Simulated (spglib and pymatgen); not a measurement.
```
CELL_PARAMETERS angstrom
     -4.19886     4.19886     7.30945
      4.19886    -4.19886     7.30945
      4.19886     4.19886    -7.30945
ATOMIC_POSITIONS crystal
  In 0.25000 0.25000 0.00000
  In 0.75000 0.75000 0.00000
  Sn 0.17833 0.32167 0.50000
  Sn 0.82167 0.67833 0.50000
  Sn 0.32167 0.82167 0.14334
  Sn 0.67833 0.17833 0.85666
  Br 0.69970 0.19970 0.17336
  Br 0.30030 0.80030 0.82664
  Br 0.19970 0.02634 0.50000
  Br 0.80030 0.97366 0.50000
  Br 0.02634 0.52634 0.82664
  Br 0.97366 0.47366 0.17336
  Br 0.52634 0.69970 0.50000
  Br 0.47366 0.30030 0.50000
  Br 0.00000 0.00000 0.00000
  Br 0.50000 0.50000 0.00000
```

Q: Give the reciprocal lattice vectors (with 2π) and the volume of the Brillouin zone.

A: rows in 1/Å:
```
0.0000  0.7482  0.4298
0.7482  0.0000  0.4298
0.7482  0.7482  0.0000
```

Zone volume 0.4812 Å⁻³.

Q: Reduce the Γ-centred 8×8×8 Monkhorst–Pack mesh by symmetry and time reversal: how many points are left?

A: 59 of 512.

Coordinates from mp-23507 of the Materials Project (computed, not measured). (spglib and pymatgen; tolerance 0.01 Å.)
